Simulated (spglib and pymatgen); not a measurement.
Simulated powder pattern, Fe Kα, λ = 1.93735 Å (kinematic, ideal powder, no thermal factors, no anomalous dispersion; the 14 strongest lines at most, above 1 %, up to 2θ = 90°):

| 2θ (°) | I/Imax (%) |
|---|---|
| 28.80 | 28 |
| 41.19 | 45 |
| 46.31 | 53 |
| 51.03 | 100 |
| 59.66 | 4.4 |
| 67.58 | 6.2 |
| 78.71 | 12 |
| 82.30 | 55 |
| 89.41 | 16 |

Question: Pick the candidate that matches the pattern.
A) ZrAu2, I4/mmm (No. 139), a = b = 3.5704 Å, c = 8.8309 Å, α = β = γ = 90.00°
B) ZrSi2, Cmcm (No. 63), a = 3.6835 Å, b = 14.8711 Å, c = 3.6732 Å, α = β = γ = 90.00°
C) Zr3Au, Pm-3n (No. 223), a = b = c = 5.5080 Å, α = β = γ = 90.00°
D) ZrN, Fm-3m (No. 225), a = b = c = 4.5885 Å, α = β = γ = 90.00°

Answer: C, Zr3Au, Pm-3n (No. 223), a = b = c = 5.5080 Å, α = β = γ = 90.00°

Other candidates: ZrAu2, DFT-relaxed, Materials Project mp-1018103; ZrSi2, DFT-relaxed, Materials Project mp-1515; ZrN, DFT-relaxed, Materials Project mp-1352.

Coordinates from mp-11263 of the Materials Project (computed, not measured). By spglib and pymatgen, symprec 0.01 Å.
